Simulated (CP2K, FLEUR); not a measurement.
A FLEUR input for a self-consistent single point of RbPdF₃ (Pm-3m, 5 atoms in the cell) (DFT, LDA (Perdew-Zunger), all-electron FLAPW (FLEUR), scalar-relativistic valence):

Input of the input generator:

```
RbPdF3
&input film=f /
8.2121450253 0.0000000000 0.0000000000
0.0000000000 8.2121450253 0.0000000000
0.0000000000 0.0000000000 8.2121450253
1.0
1.0 1.0 1.0

5
37 0.5000000000 0.5000000000 0.5000000000
46 0.0000000000 0.0000000000 0.0000000000
9 0.0000000000 0.5000000000 0.0000000000
9 0.5000000000 0.0000000000 0.0000000000
9 0.0000000000 0.0000000000 0.5000000000

&comp jspins=1 /
&exco xctyp='pz' /
&kpt div1=10 div2=10 div3=10 gamma=t /
&end /
```

```xml
<?xml version="1.0" encoding="UTF-8" standalone="no"?>
<fleurInput fleurInputVersion="0.39">
   <comment>
      RbPdF3                                                                                              
   </comment>
   <calculationSetup>
      <cutoffs Kmax="4.3" Gmax="17.2" GmaxXC="17.2" numbands="0"/>
      <scfLoop itmax="100" minDistance="0.00001" maxIterBroyd="15" imix="Anderson" alpha="0.05" precondParam="0.0" spinf="2.0"/>
      <coreElectrons ctail="T" frcor="F" kcrel="0" coretail_lmax="0"/>
      <xcFunctional name="pz" relativisticCorrections="F"/>
      <magnetism jspins="1"/>
      <soc l_soc="F" theta="0.0" phi="0.0" spav="F"/>
      <expertModes spex="0" secvar="F"/>
      <geometryOptimization l_f="T" forcealpha="1.0" forcemix="BFGS" epsdisp="0.00001" epsforce="0.00001"/>
      <ldaU l_linMix="F" mixParam="0.05" spinf="1.0"/>
   </calculationSetup>
   <cell>
      <bzIntegration valenceElectrons="46.0" mode="hist" fermiSmearingEnergy="0.00367493">
         <kPointListSelection listName="default-1"/>
         <!-- k-points included here -->
         <xi:include xmlns:xi="http://www.w3.org/2001/XInclude" href="kpts.xml"> </xi:include>
      </bzIntegration>
      <!-- symmetry operations included here -->
      <xi:include xmlns:xi="http://www.w3.org/2001/XInclude" href="sym.xml"> </xi:include>
      <bulkLattice scale="1.0">
         <bravaisMatrix>
            <row-1>    8.2121450252999999     0.0000000000000000     0.0000000000000000</row-1>
            <row-2>    0.0000000000000000     8.2121450252999999     0.0000000000000000</row-2>
            <row-3>    0.0000000000000000     0.0000000000000000     8.2121450252999999</row-3>
         </bravaisMatrix>
      </bulkLattice>
   </cell>
   <atomSpecies>
      <species name="Rubidium (Rb)" element="Rb" atomicNumber="37">
         <mtSphere radius="2.68" gridPoints="925" logIncrement="0.014"/>
         <atomicCutoffs lmax="10" lnonsphr="8"/>
         <electronConfig flipSpins="F">
            <coreConfig>(1s1/2) (2s1/2) (2p1/2) (2p3/2) (3s1/2) (3p1/2) (3p3/2) (3d3/2) (3d5/2)</coreConfig>
            <valenceConfig>(4s1/2) (4p1/2) (4p3/2) (5s1/2)</valenceConfig>
            <stateOccupation state="(5s1/2)" spinUp="0.5" spinDown="0.5"/>
         </electronConfig>
         <energyParameters s="5" p="5" d="4" f="4"/>
         <lo type="SCLO" l="0" n="4" eDeriv="0"/>
         <lo type="SCLO" l="1" n="4" eDeriv="0"/>
      </species>
      <species name="Palladium (Pd)" element="Pd" atomicNumber="46">
         <mtSphere radius="2.45" gridPoints="847" logIncrement="0.015"/>
         <atomicCutoffs lmax="10" lnonsphr="8"/>
         <electronConfig flipSpins="F">
            <coreConfig>(1s1/2) (2s1/2) (2p1/2) (2p3/2) (3s1/2) (3p1/2) (3p3/2) (4s1/2) (3d3/2) (3d5/2)</coreConfig>
            <valenceConfig>(4p1/2) (4p3/2) (5s1/2) (4d3/2) (4d5/2)</valenceConfig>
            <stateOccupation state="(5s1/2)" spinUp="0.5" spinDown="0.5"/>
            <stateOccupation state="(4d3/2)" spinUp="1.8" spinDown="1.8"/>
            <stateOccupation state="(4d5/2)" spinUp="2.7" spinDown="2.7"/>
         </electronConfig>
         <energyParameters s="5" p="5" d="4" f="4"/>
         <lo type="SCLO" l="1" n="4" eDeriv="0"/>
      </species>
      <species name="Fluorine (F)" element="F" atomicNumber="9">
         <mtSphere radius="1.39" gridPoints="481" logIncrement="0.022"/>
         <atomicCutoffs lmax="6" lnonsphr="4"/>
         <electronConfig flipSpins="F">
            <coreConfig>(1s1/2)</coreConfig>
            <valenceConfig>(2s1/2) (2p1/2) (2p3/2)</valenceConfig>
            <stateOccupation state="(2p1/2)" spinUp="0.8333333333333" spinDown="0.8333333333333"/>
            <stateOccupation state="(2p3/2)" spinUp="1.6666666666667" spinDown="1.6666666666667"/>
         </electronConfig>
         <energyParameters s="2" p="2" d="3" f="4"/>
      </species>
   </atomSpecies>
   <atomGroups>
      <atomGroup species="Rubidium (Rb)">
         <relPos label="                   1">1.000/2.000 1.000/2.000 1.000/2.000</relPos>
         <force calculate="T" relaxXYZ="TTT"/>
      </atomGroup>
      <atomGroup species="Palladium (Pd)">
         <relPos label="                   2">.0000000000 .0000000000 .0000000000</relPos>
         <force calculate="T" relaxXYZ="TTT"/>
      </atomGroup>
      <atomGroup species="Fluorine (F)">
         <relPos label="                   3">.0000000000 1.000/2.000 .0000000000</relPos>
         <relPos label="                   4">1.000/2.000 .0000000000 .0000000000</relPos>
         <relPos label="                   5">.0000000000 .0000000000 1.000/2.000</relPos>
         <force calculate="T" relaxXYZ="TTT"/>
      </atomGroup>
   </atomGroups>
   <output dos="F" band="F" slice="F">
      <checks vchk="F" cdinf="F"/>
      <bandDOS minEnergy="-.5*Htr" maxEnergy="0.5*Htr" sigma="0.015" storeEVData="T"/>
      <vacuumDOS vacdos="F" integ="F" star="F" nstars="0" locx1="0.0" locy1="0.0" locx2="0.0" locy2="0.0" nstm="0" tworkf="0.0"/>
      <unfoldingBand unfoldBand="F" supercellX="1" supercellY="1" supercellZ="1"/>
      <plotting iplot="0" polar="F">
         <plot TwoD="T" vec1="  1.0  0.0  0.0" vec2="  0.0  1.0  0.0" vec3="  0.0  0.0  1.0" zero="  0.0  0.0  0.0" file="plot"/>
      </plotting>
      <chargeDensitySlicing numkpt="0" minEigenval="0.0" maxEigenval="0.0" nnne="0" pallst="F"/>
      <specialOutput eonly="F"/>
      <magneticCircularDichroism mcd="F" energyLo="-10.0" energyUp="0.0"/>
   </output>
  <!-- We include the file relax.xml here to enable relaxations (see documentation) -->
  <xi:include xmlns:xi="http://www.w3.org/2001/XInclude" href="relax.xml"> <xi:fallback/> </xi:include>
</fleurInput>
```

Question: Give the CP2K input for the same structure, mesh, smearing and functional.

Answer: One input that does it (others would too):

```
&GLOBAL
  PROJECT rbpdf3
  RUN_TYPE ENERGY_FORCE
  PRINT_LEVEL LOW
&END GLOBAL
&FORCE_EVAL
  METHOD Quickstep
  STRESS_TENSOR ANALYTICAL
  &DFT
    BASIS_SET_FILE_NAME BASIS_MOLOPT
    POTENTIAL_FILE_NAME GTH_POTENTIALS
    &QS
      METHOD GPW
      EPS_DEFAULT 1E-10
    &END QS
    &MGRID
      CUTOFF 550
      REL_CUTOFF 50
      NGRIDS 5
    &END MGRID
    &SCF
      SCF_GUESS ATOMIC
      EPS_SCF 1E-7
      MAX_SCF 100
      ADDED_MOS 9
      &DIAGONALIZATION
        ALGORITHM STANDARD
      &END DIAGONALIZATION
      &MIXING
        METHOD BROYDEN_MIXING
        ALPHA 0.3
        NBUFFER 12
        BETA 1
      &END MIXING
      &SMEAR ON
        METHOD FERMI_DIRAC
        ELECTRONIC_TEMPERATURE [K] 1160.45
      &END SMEAR
    &END SCF
    &KPOINTS
      SCHEME MONKHORST-PACK 10 10 10
      GAMMA_CENTERED T
    &END KPOINTS
    &XC
      &XC_FUNCTIONAL PADE
      &END XC_FUNCTIONAL
    &END XC
    &PRINT
      &MO
        EIGENVALUES T
        OCCUPATION_NUMBERS T
        NDIGITS 8
        FILENAME mo
        &EACH
          QS_SCF 0
        &END EACH
        ADD_LAST NUMERIC
      &END MO
      &MULLIKEN OFF
      &END MULLIKEN
    &END PRINT
  &END DFT
  &SUBSYS
    &CELL
      A 4.34568000 0.00000000 0.00000000
      B 0.00000000 4.34568000 0.00000000
      C 0.00000000 0.00000000 4.34568000
      PERIODIC XYZ
    &END CELL
    &COORD
      Rb       2.17284000     2.17284000     2.17284000
      Pd       0.00000000     0.00000000     0.00000000
      F        0.00000000     2.17284000     0.00000000
      F        2.17284000     0.00000000     0.00000000
      F        0.00000000     0.00000000     2.17284000
    &END COORD
    &KIND Rb
      BASIS_SET DZVP-MOLOPT-SR-GTH
      POTENTIAL GTH-PADE-q9
    &END KIND
    &KIND Pd
      BASIS_SET DZVP-MOLOPT-SR-GTH
      POTENTIAL GTH-PADE-q18
    &END KIND
    &KIND F
      BASIS_SET DZVP-MOLOPT-SR-GTH
      POTENTIAL GTH-PADE-q7
    &END KIND
  &END SUBSYS
  &PRINT
    &FORCES ON
    &END FORCES
    &STRESS_TENSOR ON
    &END STRESS_TENSOR
  &END PRINT
&END FORCE_EVAL
```

Basis, cutoffs, solver keys and any potentials are the target program's own. This input uses DFT LDA (Pade form), GPW, DZVP-MOLOPT-SR-GTH basis, GTH-PADE potentials (GTH_POTENTIALS). LDA parametrisations can differ slightly between programs.

The starting cell comes from a database of computed structures (which also holds hypothetical and non-ambient phases and stackings), without a prior relaxation at this level.
